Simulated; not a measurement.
Job for the program: R-PBE0/def2-TZVPP on C3H6O (SMILES CCC=O), a point of a torsion scan.

Input for the program:
```yaml
crystal:
  periodic: [false, false, false]
  atoms:
    - {symbol: C, position_ang: [-1.13475038, -0.26039594, 0.06141956]}
    - {symbol: C, position_ang: [0.12518089, 0.57793787, -0.12755205]}
    - {symbol: C, position_ang: [1.37314444, -0.24528648, -0.00168841]}
    - {symbol: O, position_ang: [2.35231069, -0.13624514, -0.68316920]}
    - {symbol: H, position_ang: [-1.12103565, -0.76156746, 1.02690356]}
    - {symbol: H, position_ang: [-2.01786437, 0.37144053, 0.01411431]}
    - {symbol: H, position_ang: [-1.21036843, -1.01482017, -0.71808274]}
    - {symbol: H, position_ang: [0.12161614, 1.08631207, -1.09299993]}
    - {symbol: H, position_ang: [0.17506187, 1.34118995, 0.65564650]}
    - {symbol: H, position_ang: [1.32679784, -0.99342864, 0.81616068]}
basis:
  gaussian:
    orbitals: def2-TZVPP
hamiltonian:
  xc: {name: PBE0}
scf: {lower_state_search: off}
```

Q: What total energy does the run end on?

A: -192.9919 hartree.
